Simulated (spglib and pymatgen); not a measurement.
**KMnTe$_{2}$ in I-4m2**

```cif
data_K2Mn2Te4
_chemical_formula_sum 'K2 Mn2 Te4'
_space_group_name_H-M_alt 'I-4m2'
_space_group_IT_number 119
_space_group_name_Hall 'I -4 -2'
_cell_length_a 4.34197
_cell_length_b 4.34197
_cell_length_c 14.28986
_cell_angle_alpha 90.000
_cell_angle_beta 90.000
_cell_angle_gamma 90.000
loop_
_atom_site_label
_atom_site_type_symbol
_atom_site_symmetry_multiplicity
_atom_site_Wyckoff_symbol
_atom_site_fract_x
_atom_site_fract_y
_atom_site_fract_z
_atom_site_occupancy
K1 K 2 a 0.00000 0.00000 0.00000 1
Mn1 Mn 2 c 0.00000 0.50000 0.25000 1
Te1 Te 4 e 0.00000 0.00000 0.35545 1
```

Q: What layers does a cut along (110) meet, and what is the surface unit cell?

A: Surface mesh 6.140 Å × 7.777 Å, angle 113.3°, area 43.87 Å². The stacking repeats (up to a lateral shift) every 3.070 Å. Layers (atoms within 0.1 Å grouped), per mesh:

```tsv
layer	height (Å)	atoms	gap to next (Å)
1	0.00	Mn	1.54
2	1.54	K Te2	1.54
```

Structure: Materials Project mp-10286, relaxed with DFT. (spglib and pymatgen; tolerance 0.01 Å.)
